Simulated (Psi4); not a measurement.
H5Ge2, charge +1, singlet, at a GFN2-xTB geometry (a state made from the parent by changing its charge), with bond 4-1 at 2.0 times its length. Base run: PBE0/def2-SVP run with Psi4.

Psi4 was given this input:
```
memory 2 GB

molecule mol {
1 1
  Ge    1.244633   -0.129807   -0.002017
  Ge   -1.234448    0.129426    0.001698
  H     2.342562    0.963591   -0.010808
  H     2.924182   -2.734398    0.012446
  H    -1.630317   -0.330293    1.376492
  H    -1.439876    1.596060   -0.257142
  H    -1.682693   -0.785066   -1.103559
}

set basis def2-svp
set reference rks

energy('pbe0')
print_variables()
```

The base run was repeated with changes; each row names its change, and settings that it needs were set with it.

```json
[
 {"change": "base", "ΔE vs base (µEh)": "0.0", "SCF cycles": "12", "grid points": "151965", "basis functions": "89", "outcome": "converged"},
 {"change": "dft_radial_scheme = mura", "ΔE vs base (µEh)": "-6.2", "SCF cycles": "12", "grid points": "153493", "basis functions": "89", "outcome": "converged"},
 {"change": "d_convergence = 1e-8", "ΔE vs base (µEh)": "0.0", "SCF cycles": "14", "grid points": "151965", "basis functions": "89", "outcome": "converged"},
 {"change": "e_convergence = 1e-10", "ΔE vs base (µEh)": "0.0", "SCF cycles": "14", "grid points": "151965", "basis functions": "89", "outcome": "converged"},
 {"change": "dft_nuclear_scheme = stratmann", "ΔE vs base (µEh)": "-1.8", "SCF cycles": "12", "grid points": "143268", "basis functions": "89", "outcome": "converged"},
 {"change": "dft_spherical_points = 974", "ΔE vs base (µEh)": "1.2", "SCF cycles": "12", "grid points": "487787", "basis functions": "89", "outcome": "converged"},
 {"change": "ints_tolerance = 1e-8", "ΔE vs base (µEh)": "0.0", "SCF cycles": "12", "grid points": "151965", "basis functions": "89", "outcome": "converged"},
 {"change": "damping_percentage = 20", "ΔE vs base (µEh)": "2.2", "SCF cycles": "33", "grid points": "151965", "basis functions": "89", "outcome": "converged"},
 {"change": "dft_radial_points = 150", "ΔE vs base (µEh)": "-1.8", "SCF cycles": "12", "grid points": "300821", "basis functions": "89", "outcome": "converged"},
 {"change": "scf_initial_accelerator = ediis", "ΔE vs base (µEh)": "0.0", "SCF cycles": "12", "grid points": "151965", "basis functions": "89", "outcome": "converged"},
 {"change": "damping_percentage = 50", "ΔE vs base (µEh)": "-", "SCF cycles": "-", "grid points": "-", "basis functions": "89", "outcome": "stopped with an error"},
 {"change": "guess = modhuckel", "ΔE vs base (µEh)": "0.0", "SCF cycles": "12", "grid points": "151965", "basis functions": "89", "outcome": "converged"},
 {"change": "dft_pruning_scheme = robust", "ΔE vs base (µEh)": "-0.3", "SCF cycles": "12", "grid points": "104265", "basis functions": "89", "outcome": "converged"}
]
```

- damping_percentage = 50: ended with `Exception: ADIIS minimization failed. File a bug, and include your entire input and output files.`
